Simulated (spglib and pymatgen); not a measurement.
Simulated powder pattern, Cu Kα1, λ = 1.54056 Å (kinematic, ideal powder, no thermal factors, no anomalous dispersion; the 14 strongest lines at most, above 1 %, up to 2θ = 90°):

| 2θ (°) | I/Imax (%) |
|---|---|
| 14.10 | 20 |
| 19.77 | 35 |
| 20.20 | 92 |
| 23.53 | 100 |
| 24.72 | 12 |
| 28.41 | 26 |
| 31.34 | 14 |
| 31.57 | 89 |
| 35.37 | 40 |
| 45.35 | 27 |
| 48.13 | 32 |
| 51.96 | 13 |
| 55.29 | 26 |
| 61.12 | 20 |

Q: To which candidate does the pattern belong?
A) CaTiFe(PO4)3, R3c, hexagonal axes (No. 161), a = b = 8.6638 Å, c = 21.9409 Å, α = β = 90.00°, γ = 120.00°
B) CaTiMo(PO4)3, R3c, hexagonal axes (No. 161), a = b = 8.7841 Å, c = 22.2264 Å, α = β = 90.00°, γ = 120.00°
C) CaTiCr(PO4)3, R3c, hexagonal axes (No. 161), a = b = 8.6353 Å, c = 21.9413 Å, α = β = 90.00°, γ = 120.00°

A: B, CaTiMo(PO4)3, R3c, hexagonal axes (No. 161), a = b = 8.7841 Å, c = 22.2264 Å, α = β = 90.00°, γ = 120.00°

Other candidates: CaTiCr(PO4)3, DFT-relaxed, Materials Project mp-1044314; CaTiFe(PO4)3, DFT-relaxed, Materials Project mp-39160.

Coordinates from mp-1044354 of the Materials Project (computed, not measured). Analysis: spglib and pymatgen, 0.01 Å.
